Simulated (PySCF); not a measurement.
Gas-phase reaction: GeH₂Cl₂ + GeH₄ = 2 GeH₃Cl

Energies from PySCF, thermal terms from the rigid-rotor harmonic-oscillator model, ideal gas at 1 bar. † marks an energy on the PBE0/def2-TZVP geometry and frequencies; other levels use their own. MP2 freezes the core. All species are closed-shell singlets. B3LYP is the form with VWN-RPA correlation. Ge: all electrons, no relativistic terms. MP2 isn't extrapolated to the basis-set limit; its ΔH°(298 K) is 8.4 kJ in def2-SVP and 5.3 kJ in def2-TZVPP. The harmonic model lacks anharmonicity and excited electronic states, which grow with temperature; levels with a mode under 35 cm⁻¹ are left out.

ΔH° and ΔS° at 298 K: B3LYP/def2-TZVP† 3 kJ, 10 J/K; HF/def2-TZVP† -2 kJ, 10 J/K; MP2/def2-SVP† 8 kJ, 10 J/K; PBE0/def2-SVP† 6 kJ, 10 J/K; PBE0/def2-TZVP 4 kJ, 10 J/K.

Problem. With the heat capacities included, give log10 K (1 bar) at 800, 1000, 1400, 1800, 2000 K from B3LYP/def2-TZVP†, HF/def2-TZVP†, MP2/def2-SVP†, PBE0/def2-SVP†, PBE0/def2-TZVP.

Solution. 
```csv
T (K),B3LYP/def2-TZVP†,HF/def2-TZVP†,MP2/def2-SVP†,PBE0/def2-SVP†,PBE0/def2-TZVP
800,0.3,0.6,-0.1,0.1,0.2
1000,0.3,0.6,0.0,0.1,0.3
1400,0.3,0.5,0.1,0.2,0.3
1800,0.4,0.5,0.2,0.3,0.3
2000,0.4,0.5,0.2,0.3,0.4
```
